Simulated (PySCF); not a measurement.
Gas-phase reaction: 3 CS₂ → S₆ + 3 C

Computed with PySCF and rigid-rotor harmonic-oscillator thermochemistry at 1 bar. † marks an energy on the PBE0/def2-TZVP geometry and frequencies; other levels use their own. MP2 freezes the core. 6-31G* has spherical d functions here. Open shells (unrestricted): C (multiplicity 3, electronic degeneracy 9); the rest are closed-shell singlets. Spin-orbit splitting is ignored; it lowers the true energy and changes the entropy of C. B3LYP is the form with VWN-RPA correlation. MP2 isn't extrapolated to the basis-set limit; its ΔH°(298 K) is 2154.8 kJ in def2-SVP and 2035.2 kJ in def2-TZVPP. The harmonic model lacks anharmonicity and excited electronic states, which grow with temperature; levels with a mode under 35 cm⁻¹ are left out.

ΔH° and ΔS° at 298 K: B3LYP/6-31G* 2035 kJ, 121 J/K; M06-2X/def2-TZVP† 1911 kJ, 116 J/K; MP2/def2-SVP† 2155 kJ, 116 J/K.

With the heat capacities included, give log10 K (1 bar) at 500, 600, 1000, 1200, 1400 K from B3LYP/6-31G*, M06-2X/def2-TZVP†, MP2/def2-SVP†.


| T (K) | B3LYP/6-31G* | M06-2X/def2-TZVP† | MP2/def2-SVP† |
|---|---|---|---|
| 500 | -206.0 | -193.4 | -218.9 |
| 600 | -170.4 | -159.9 | -181.2 |
| 1000 | -99.1 | -92.9 | -105.7 |
| 1200 | -81.2 | -76.1 | -86.7 |
| 1400 | -68.4 | -64.1 | -73.2 |
